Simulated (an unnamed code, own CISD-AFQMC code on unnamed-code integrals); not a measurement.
H4Si2, SMILES `[SiH][SiH3]` (excited triplet) (charge 0, multiplicity 3). This triplet is an excited state, 0.59 eV above the relaxed singlet at the level composite: frozen-core CCSD(T) with HF/cc-pVQZ and the correlation energy extrapolated as X^-3 from cc-pVTZ and cc-pVQZ, plus CCSDT(Q) minus CCSD(T) in cc-pVDZ // PBE0-D3(BJ)/def2-TZVP (unnamed code).

Z-matrix (Å, degrees):
```
Si
H 1 1.4852
H 1 1.4888 2 109.19
H 1 1.4888 2 109.20 3 118.63
Si 1 2.3154 2 106.90 3 -120.69
H 5 1.4920 1 122.42 2 -179.88
```
Charge 0, spin multiplicity 3.

Frozen-core correlation energies in cc-pVDZ at a geometry from PBE0-D3(BJ)/def2-TZVP, on an HF energy of -580.11853 Ha (<S^2> = 2.01). Wave-function levels are from the unnamed code, the walk from an own CISD-AFQMC code on the unnamed code integrals (time step 0.005/Ha, trial state from CCSD amplitudes, largest double 0.04).

```
level     correlation energy (mHa)
--------  ------------------------
MP2                         -170.6
CCSD                        -214.0
CCSD(T)                     -219.3
CCSDT(Q)                    -220.8
```

Task: What correlation energy does phaseless AFQMC give, and where does it lie among these levels?

Result: -220.8 ± 0.2 mHa (one standard error). AFQMC minus each level: MP2 -50.2 mHa, CCSD -6.8 mHa, CCSD(T) -1.5 mHa, CCSDT(Q) -0.0 mHa.
